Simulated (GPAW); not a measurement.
Band structure of NaMg₆Cd (P1, 8 atoms in the cell).

```yaml
crystal:
  lattice:
    - [5.24289, 0.00000, 0.00000]
    - [0.00000, 3.22922, 5.55255]
    - [0.00000, -3.22922, 5.55255]
  atoms:
    - { symbol: Na, position: [0.01125, 0.82899, 0.82427] }
    - { symbol: Mg, position: [0.02475, 0.35689, 0.83411] }
    - { symbol: Mg, position: [0.98372, 0.84593, 0.31957] }
    - { symbol: Mg, position: [0.00263, 0.30686, 0.35973] }
    - { symbol: Mg, position: [0.50537, 0.18864, 0.66041] }
    - { symbol: Mg, position: [0.49123, 0.64673, 0.19691] }
    - { symbol: Mg, position: [0.49636, 0.16469, 0.14862] }
    - { symbol: Cd, position: [0.48470, 0.66127, 0.65637] }
```

Method: PBEsol, GPAW PAW datasets PBEsol (made by gpaw-setup) (plane waves; GPAW).

Settings: mode = pw; ecut = 850 eV; xc = PBEsol; kpts = 3 3 3; mesh shift (steps) = 0 0 0; occupations.name = methfessel-paxton; occupations.width = 0.2 eV; occupations.order = 0; nbands = -12; convergence.density = 1e-05 e/electron; convergence.energy = 1e-05 eV/electron; symmetry.symmorphic = false; symmetry.tolerance = 0.0005; maxiter = 120.

The starting cell comes from a database of computed structures (which also holds hypothetical and non-ambient phases and stackings), without a prior relaxation at this level. Its atoms were displaced at random from the sites of space group no. 38.

Levels in eV from the Fermi level, bands 37 to 43:
| point | 37 | 38 | 39 | 40 | 41 | 42 | 43 |
|---|---|---|---|---|---|---|---|
| Γ | -1.91 | -1.57 | -1.51 | -1.29 | -0.71 | 2.42 | 2.61 |
| X | -0.43 | -0.36 | -0.26 | -0.11 | 0.23 | 0.40 | 0.61 |
| S | -0.64 | -0.19 | -0.14 | 0.17 | 1.19 | 1.31 | 1.43 |
| R | -2.21 | -1.83 | -1.58 | -1.15 | 2.11 | 2.43 | 2.70 |
| A | -3.66 | -2.77 | 0.35 | 0.55 | 0.69 | 1.17 | 1.21 |
| Z | -1.17 | -1.06 | -0.93 | -0.66 | -0.48 | -0.21 | -0.14 |
| Y | -0.73 | -0.23 | -0.07 | 0.31 | 1.25 | 1.32 | 1.61 |
| X1 | -0.43 | -0.36 | -0.26 | -0.11 | 0.23 | 0.40 | 0.61 |
| A1 | -3.66 | -2.77 | 0.35 | 0.55 | 0.69 | 1.17 | 1.21 |
| T | -2.17 | -2.09 | -1.41 | -1.37 | 2.24 | 2.53 | 2.68 |

Bands cross the Fermi level along this path, so the cell is metallic at this level.
